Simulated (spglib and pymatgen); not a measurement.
Space group C2/c (No. 15); a = 11.395 Å, b = 11.964 Å, c = 10.688 Å, α = γ = 90.00°, β = 108.88°

| atom | site | symmetry | x | y | z |
|---|---|---|---|---|---|
| K | 4e | 2 | 0.0000 | 0.4092 | 0.2500 |
| Mo | 8f | 1 | 0.3880 | 0.2576 | 0.3377 |
| Cl | 8f | 1 | 0.3717 | 0.1662 | 0.1283 |
| Cl | 8f | 1 | 0.0139 | 0.1800 | 0.4454 |
| Cl | 4e | 2 | 0.0000 | 0.0968 | 0.7500 |
| Cl | 8f | 1 | 0.1546 | 0.5844 | 0.0816 |
| O | 8f | 1 | 0.2490 | 0.3246 | 0.2947 |

Expand the sites to the full conventional cell.

48 atoms, in fractional coordinates:

```csv
atom,x,y,z
K,0.0000,0.4092,0.2500
K,0.0000,0.5908,0.7500
K,0.5000,0.0908,0.7500
K,0.5000,0.9092,0.2500
Mo,0.1120,0.2424,0.6623
Mo,0.1120,0.7576,0.1623
Mo,0.3880,0.2576,0.3377
Mo,0.3880,0.7424,0.8377
Mo,0.6120,0.2576,0.1623
Mo,0.6120,0.7424,0.6623
Mo,0.8880,0.2424,0.8377
Mo,0.8880,0.7576,0.3377
Cl,0.1283,0.3338,0.8717
Cl,0.1283,0.6662,0.3717
Cl,0.3717,0.1662,0.1283
Cl,0.3717,0.8338,0.6283
Cl,0.6283,0.1662,0.3717
Cl,0.6283,0.8338,0.8717
Cl,0.8717,0.3338,0.6283
Cl,0.8717,0.6662,0.1283
Cl,0.0139,0.1800,0.4454
Cl,0.0139,0.8200,0.9454
Cl,0.4861,0.3200,0.5546
Cl,0.4861,0.6800,0.0546
Cl,0.5139,0.3200,0.9454
Cl,0.5139,0.6800,0.4454
Cl,0.9861,0.1800,0.0546
Cl,0.9861,0.8200,0.5546
Cl,0.0000,0.0968,0.7500
Cl,0.0000,0.9032,0.2500
Cl,0.5000,0.4032,0.2500
Cl,0.5000,0.5968,0.7500
Cl,0.1546,0.4156,0.5816
Cl,0.1546,0.5844,0.0816
Cl,0.3454,0.0844,0.4184
Cl,0.3454,0.9156,0.9184
Cl,0.6546,0.0844,0.0816
Cl,0.6546,0.9156,0.5816
Cl,0.8454,0.4156,0.9184
Cl,0.8454,0.5844,0.4184
O,0.2490,0.3246,0.2947
O,0.2490,0.6754,0.7947
O,0.2510,0.1754,0.7053
O,0.2510,0.8246,0.2053
O,0.7490,0.1754,0.7947
O,0.7490,0.8246,0.2947
O,0.7510,0.3246,0.2053
O,0.7510,0.6754,0.7053
```

Structure: Materials Project mp-558030, relaxed with DFT. By spglib and pymatgen, symprec 0.01 Å.
